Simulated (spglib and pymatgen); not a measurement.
Film: Ni2RhS4, Imma (No. 74), a = 6.7132 Å, b = 6.7745 Å, c = 9.5323 Å, α = β = γ = 90.00°.

Substrate: Al2O3, R-3c, hexagonal axes (No. 167), a = b = 4.8050 Å, c = 13.1162 Å, α = β = 90.00°, γ = 120.00°; face (100).

**Question.** How well do low-index faces of Ni2RhS4 match Al2O3 (100)? Give a small common cell within about 3 % in length and 1 % in angle.

**Answer.** This is not unique; one that fits is lattice matching after Zur and McGill, cells up to 250 Å², about 3 % in length and 1 % in angle, strain as put on the film; geometry alone, chemistry at the interface ignored.

```csv
film face,film meshes,substrate meshes,area (Å²),side 1 (Å),side 2 (Å),angle (°),strain 1 (%),strain 2 (%)
(100),none,–,–,–,–,–,–,–
(010),2,2,126.0,9.61,13.12,90.0,+0.8,-2.3
(001),none,–,–,–,–,–,–,–
(110),none,–,–,–,–,–,–,–
```

Al2O3: The structure is the DFT-relaxed one (GGA, GGA+U or r2SCAN) of Materials Project entry mp-1143.

Coordinates from mp-675691 of the Materials Project (computed, not measured). Worked out with spglib and pymatgen to 0.01 Å.
